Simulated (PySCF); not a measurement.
Gas-phase reaction: 3 H3SiSiCl3 + Si + 3 H2O = 2 Si2H6 + 3 SiCl3OH

Computed with PySCF and rigid-rotor harmonic-oscillator thermochemistry at 1 bar. † marks an energy on the PBE0/def2-TZVP geometry and frequencies; other levels use their own. MP2 freezes the core. Open shells (unrestricted): Si (multiplicity 3); the rest are closed-shell singlets. Spin-orbit splitting is ignored; it lowers the true energy and changes the entropy of Si. H3SiSiCl3, SiCl3OH: computed as isolated molecules; such fragments, hydroxides, amides, oligomers or adducts are transient or little studied in the gas. MP2 isn't extrapolated to the basis-set limit.

MP2/def2-TZVPP† gives ΔH°(298 K) = -736 kJ.

Problem. What do LDA/def2-TZVP†, M06-2X/def2-TZVP†, PBE/def2-SVP give?

Solution. LDA/def2-TZVP†: -802 kJ; M06-2X/def2-TZVP†: -766 kJ; PBE/def2-SVP: -722 kJ. For scale, ΔH°(298 K) is -736 kJ at this level, -761 kJ at ωB97M-V/def2-TZVP†, and runs from -802 to -671 kJ over the 18 levels computed.
